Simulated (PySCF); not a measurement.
The bridging unit E of a benzo-fused heterole is swapped. All species are isolated molecules in the gas phase. Strings in code marks are SMILES.

The LUMO from two functionals at the same geometries (PBE0-D3(BJ)/def2-SVP), both in PySCF: PBE-D3(BJ)/def2-TZVP and PBE0-D3(BJ)/def2-TZVP. 

| species | PBE-D3(BJ)/def2-TZVP (eV) |
|---|---|
| E = C (`c12ccccc2C=CC1`) | -1.59 |
| E = [GeH2] (`[CH]1=Cc2cccc[c]2[GeH2]1`) | -2.17 |
| E = [BH] (`c1ccc2c(BC=C2)c1`) | -3.52 |
| E = [AlH] (`[CH]1=Cc2[c]([AlH]1)cccc2`) | -2.85 |
| E = [Si](F)(F) (`c1cc2C=C[Si](F)(F)c2cc1`) | -2.86 |
| E = B(C) (`CB1C=Cc2ccccc21`) | -3.18 |

Problem. What does PBE0-D3(BJ)/def2-TZVP give for each?

Solution. 
- E = C (`c12ccccc2C=CC1`): -0.71
- E = [GeH2] (`[CH]1=Cc2cccc[c]2[GeH2]1`): -1.33
- E = [BH] (`c1ccc2c(BC=C2)c1`): -2.67
- E = [AlH] (`[CH]1=Cc2[c]([AlH]1)cccc2`): -2.07
- E = [Si](F)(F) (`c1cc2C=C[Si](F)(F)c2cc1`): -2.03
- E = B(C) (`CB1C=Cc2ccccc21`): -2.34
Over these rows, drawn at random from the members with no instability flagged (it was tested for open shells, ions and some series alone), PBE minus PBE0-D3(BJ): mean -0.84 eV, from -0.88 eV to -0.78 eV.
